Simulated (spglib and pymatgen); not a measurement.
Space group Pmn2₁ (No. 31); a = 6.519 Å, b = 5.561 Å, c = 5.157 Å, α = β = γ = 90.00°

```tsv
atom	site	symmetry	x	y	z
Li	4b	1	0.2496	0.1680	0.0026
Mn	2a	m..	0.0000	0.3306	0.5002
Ge	2a	m..	0.0000	0.6780	0.0076
O	2a	m..	0.0000	0.3696	0.9064
O	2a	m..	0.0000	0.6830	0.3536
O	4b	1	0.2765	0.1724	0.3899
```

**Question.** List all atoms of the conventional cell.

**Answer.** 16 atoms, in fractional coordinates:

```json
[
 {"atom": "Li", "x": "0.2496", "y": "0.1680", "z": "0.0026"},
 {"atom": "Li", "x": "0.2504", "y": "0.8320", "z": "0.5026"},
 {"atom": "Li", "x": "0.7496", "y": "0.8320", "z": "0.5026"},
 {"atom": "Li", "x": "0.7504", "y": "0.1680", "z": "0.0026"},
 {"atom": "Mn", "x": "0.0000", "y": "0.3306", "z": "0.5002"},
 {"atom": "Mn", "x": "0.5000", "y": "0.6694", "z": "0.0002"},
 {"atom": "Ge", "x": "0.0000", "y": "0.6780", "z": "0.0076"},
 {"atom": "Ge", "x": "0.5000", "y": "0.3220", "z": "0.5076"},
 {"atom": "O", "x": "0.0000", "y": "0.3696", "z": "0.9064"},
 {"atom": "O", "x": "0.5000", "y": "0.6304", "z": "0.4064"},
 {"atom": "O", "x": "0.0000", "y": "0.6830", "z": "0.3536"},
 {"atom": "O", "x": "0.5000", "y": "0.3170", "z": "0.8536"},
 {"atom": "O", "x": "0.2235", "y": "0.8276", "z": "0.8899"},
 {"atom": "O", "x": "0.2765", "y": "0.1724", "z": "0.3899"},
 {"atom": "O", "x": "0.7235", "y": "0.1724", "z": "0.3899"},
 {"atom": "O", "x": "0.7765", "y": "0.8276", "z": "0.8899"}
]
```

Coordinates from mp-1210796 of the Materials Project (computed, not measured). Worked out with spglib and pymatgen to 0.01 Å.
